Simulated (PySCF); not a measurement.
Gas-phase reaction: Al(CH3)Cl2 + AlCH3 + 2 HCl → 2 CH4 + 2 AlCl2

Method: PySCF energies plus ideal-gas RRHO corrections (1 bar). † marks an energy on the PBE0/def2-TZVP geometry and frequencies; other levels use their own. CCSD(T) freezes the core. Open shells (unrestricted): AlCl2 (multiplicity 2); the rest are closed-shell singlets. Methyl groups turn as free rotors in Al(CH3)Cl2. Al(CH3)Cl2, AlCH3: computed as isolated molecules; such fragments, hydroxides, amides, oligomers or adducts are transient or little studied in the gas. CCSD(T) isn't extrapolated to the basis-set limit; its ΔH°(298 K) is -163.2 kJ in def2-SVP and -154.9 kJ in def2-TZVPP. The harmonic model lacks anharmonicity and excited electronic states, which grow with temperature; levels with a mode under 35 cm⁻¹ are left out.

| level | ΔE electronic, kJ | ΔH°(298 K), kJ | ΔS°(298 K), J/K | ΔG°(1400 K), kJ |
|---|---|---|---|---|
| CCSD(T)/def2-TZVPP† | -177 | -155 | 4 | -140 |
| HF/def2-TZVP† | -283 | -261 | 4 | -247 |
| PBE/def2-SVP | -209 | -188 | 4 | -174 |
| PBE0/def2-TZVP | -214 | -192 | 4 | -177 |
| r2SCAN/def2-TZVP† | -239 | -217 | 4 | -203 |
| ωB97M-V/def2-TZVP† | -173 | -151 | 4 | -137 |
ΔH° is lowest at HF/def2-TZVP† and highest at ωB97M-V/def2-TZVP†. No reference value is set beside these.
